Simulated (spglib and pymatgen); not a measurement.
Simulated powder pattern, Cu Kα1, λ = 1.54056 Å (kinematic, ideal powder, no thermal factors, no anomalous dispersion; the 14 strongest lines at most, above 1 %, up to 2θ = 90°):

| 2θ (°) | I/Imax (%) |
|---|---|
| 29.92 | 100 |
| 34.68 | 42 |
| 49.86 | 42 |
| 59.24 | 46 |
| 62.16 | 13 |
| 73.18 | 6.6 |
| 81.02 | 19 |
| 83.59 | 18 |

Q: Pick the candidate that matches the pattern.
A) PbCO3, Pnma (No. 62), a = 6.0650 Å, b = 5.1869 Å, c = 8.5430 Å, α = β = γ = 90.00°
B) OsPbO3, Fd-3m, origin choice 1 (No. 227), a = b = c = 10.3374 Å, α = β = γ = 90.00°
C) K(OsO3)2, P-1 (No. 2), a = 5.6135 Å, b = 6.4657 Å, c = 7.2623 Å, α = 65.38°, β = 70.59°, γ = 75.60°
D) PbCO3, P2₁/c (No. 14), a = 5.2602 Å, b = 8.5654 Å, c = 6.2813 Å, α = γ = 90.00°, β = 90.08°

A: B, OsPbO3, Fd-3m, origin choice 1 (No. 227), a = b = c = 10.3374 Å, α = β = γ = 90.00°

Other candidates: PbCO3, DFT-relaxed, Materials Project mp-19893; PbCO3, DFT-relaxed, Materials Project mp-1105697; K(OsO3)2, DFT-relaxed, Materials Project mp-554461.

Coordinates from mp-680932 of the Materials Project (computed, not measured). (spglib and pymatgen; tolerance 0.01 Å.)
